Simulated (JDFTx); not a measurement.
An input for a modified build of JDFTx (Hf2Hg(101), CANDLE, water, 1 M NaCl; bohr, hartree) and the course of its log:

```
lattice \
  6.2929391731 -3.1464695865 0.0000000000 \
  0.0000000000 11.4059333351 0.0000000000 \
  0.0000000000 0.0000000000 44.4085639287
coords-type Lattice
ion Hf 0.9468847012 0.8937694022 -0.1538653849 0
ion Hf 0.6375938121 0.2751876240 -0.1136333690 0
ion Hf 0.0199297951 0.0398595900 -0.0225735770 0
ion Hf 0.7136939456 0.4273878910 0.0225735770 0
ion Hf 0.0960299286 0.1920598570 0.1136333690 0
ion Hf 0.7867390395 0.5734780788 0.1538653849 0
ion Hg 0.3287618036 0.6575236070 -0.0681034730 0
ion Hg 0.4048619371 0.8097238740 0.0681034730 0
ion-species pseudo/hf_pbe_v1.upf
ion-species pseudo/hg_pbe_v1.upf
elec-cutoff 20 100
elec-ex-corr gga-PBE
coulomb-interaction Slab 001
coulomb-truncation-embed 0 0 0
kpoint-folding 6 6 1
elec-smearing Fermi 0.01
elec-n-bands 63
target-mu -0.078644
electronic-scf nIterations 100 energyDiffThreshold 1e-07
fluid LinearPCM
pcm-variant CANDLE
fluid-solvent H2O
fluid-cation Na+ 1
fluid-anion Cl- 1
fluid-minimize nIterations 400 knormThreshold 1e-12
wavefunction read f0.wfns
elec-initial-eigenvals f0.eigenvals
elec-initial-fillings read f0.fillings
fluid-initial-state f0.fluidState
dump-name f0_u0.$VAR
dump End State Ecomponents EigStats BandEigs Forces ElecDensity IonicPositions Fillings Kpoints Dtot FluidDebug BoundCharge FluidDensity
```

```
[one cycle in 5 is shown, and the last three; fluid-solver lines are left out]
	FillingsUpdate:  mu: -0.078644000  nElectrons: 104.848220
SCF: Cycle:  0   G: -371.076644463539196   dG: +6.462e+00   |Residual|: 2.885e-01   |deigs|: 2.337e-07
	FillingsUpdate:  mu: -0.078644000  nElectrons: 125.999900
SCF: Cycle:  5   G: -282.708338145238883   dG: +9.314e+01   |Residual|: 1.047e+00   |deigs|: 2.200e-01
	FillingsUpdate:  mu: -0.078644000  nElectrons: 113.480923
SCF: Cycle: 10   G: -345.849328206837924   dG: -9.868e+00   |Residual|: 5.952e-01   |deigs|: 9.288e-03
	FillingsUpdate:  mu: -0.078644000  nElectrons: 97.914562
SCF: Cycle: 15   G: -377.339404941248006   dG: +1.688e-01   |Residual|: 1.127e-01   |deigs|: 4.429e-03
	FillingsUpdate:  mu: -0.078644000  nElectrons: 112.384684
SCF: Cycle: 20   G: -350.249343890214220   dG: +8.757e+00   |Residual|: 5.635e-01   |deigs|: 8.917e-03
	FillingsUpdate:  mu: -0.078644000  nElectrons: 105.682529
SCF: Cycle: 25   G: -368.269342963496456   dG: +1.116e+00   |Residual|: 3.365e-01   |deigs|: 2.717e-03
	FillingsUpdate:  mu: -0.078644000  nElectrons: 98.755984
SCF: Cycle: 30   G: -376.833995167031162   dG: -1.321e+00   |Residual|: 1.142e-01   |deigs|: 7.616e-03
	FillingsUpdate:  mu: -0.078644000  nElectrons: 102.986906
SCF: Cycle: 35   G: -373.383910825315411   dG: -3.683e+00   |Residual|: 2.244e-01   |deigs|: 8.583e-03
	FillingsUpdate:  mu: -0.078644000  nElectrons: 107.945522
SCF: Cycle: 40   G: -363.761646128033135   dG: +8.094e+00   |Residual|: 4.040e-01   |deigs|: 1.346e-02
	FillingsUpdate:  mu: -0.078644000  nElectrons: 98.634046
SCF: Cycle: 45   G: -376.853000502844907   dG: +3.466e-01   |Residual|: 1.024e-01   |deigs|: 3.317e-03
	FillingsUpdate:  mu: -0.078644000  nElectrons: 98.826783
SCF: Cycle: 50   G: -376.748026108611725   dG: -3.872e-01   |Residual|: 1.087e-01   |deigs|: 2.467e-03
	FillingsUpdate:  mu: -0.078644000  nElectrons: 102.315016
SCF: Cycle: 55   G: -373.753670481840800   dG: -1.906e+00   |Residual|: 2.127e-01   |deigs|: 4.807e-03
	FillingsUpdate:  mu: -0.078644000  nElectrons: 101.042554
SCF: Cycle: 60   G: -375.007824857912681   dG: -9.844e-01   |Residual|: 1.748e-01   |deigs|: 3.256e-03
	FillingsUpdate:  mu: -0.078644000  nElectrons: 99.842601
SCF: Cycle: 65   G: -376.044815600691322   dG: +7.647e-01   |Residual|: 1.370e-01   |deigs|: 4.624e-03
	FillingsUpdate:  mu: -0.078644000  nElectrons: 102.243065
SCF: Cycle: 70   G: -373.985173903695738   dG: -2.422e+00   |Residual|: 2.141e-01   |deigs|: 6.840e-03
	FillingsUpdate:  mu: -0.078644000  nElectrons: 98.634333
SCF: Cycle: 75   G: -376.902427379219432   dG: +4.921e-01   |Residual|: 9.281e-02   |deigs|: 6.333e-03
	FillingsUpdate:  mu: -0.078644000  nElectrons: 99.321410
SCF: Cycle: 80   G: -376.428495269220207   dG: -6.111e+00   |Residual|: 1.197e-01   |deigs|: 1.882e-02
	FillingsUpdate:  mu: -0.078644000  nElectrons: 101.940327
SCF: Cycle: 85   G: -373.835014190593085   dG: -4.827e+00   |Residual|: 2.127e-01   |deigs|: 1.100e-02
	FillingsUpdate:  mu: -0.078644000  nElectrons: 99.886616
SCF: Cycle: 90   G: -376.045510118657830   dG: +4.041e-01   |Residual|: 1.378e-01   |deigs|: 2.355e-03
	FillingsUpdate:  mu: -0.078644000  nElectrons: 100.263917
SCF: Cycle: 95   G: -375.610398099826170   dG: -4.398e+00   |Residual|: 1.574e-01   |deigs|: 1.276e-02
	FillingsUpdate:  mu: -0.078644000  nElectrons: 100.124250
SCF: Cycle: 97   G: -375.763482840901872   dG: +7.144e-01   |Residual|: 1.521e-01   |deigs|: 3.845e-03
	FillingsUpdate:  mu: -0.078644000  nElectrons: 97.861752
SCF: Cycle: 98   G: -377.138245055300160   dG: -1.375e+00   |Residual|: 9.036e-02   |deigs|: 9.333e-03
	FillingsUpdate:  mu: -0.078644000  nElectrons: 101.995622
SCF: Cycle: 99   G: -373.718808232902234   dG: +3.419e+00   |Residual|: 2.189e-01   |deigs|: 1.635e-02
SCF: None of the convergence criteria satisfied after 100 iterations.
IonicMinimize: Iter:   0  G: -373.718808232902234  |grad|_K:  0.000e+00
IonicMinimize: Converged (|grad|_K<1.000000e-04).
```

This run gave no converged result. The electronic loop ended without meeting its threshold, so the last energy, electron count and forces aren't results.
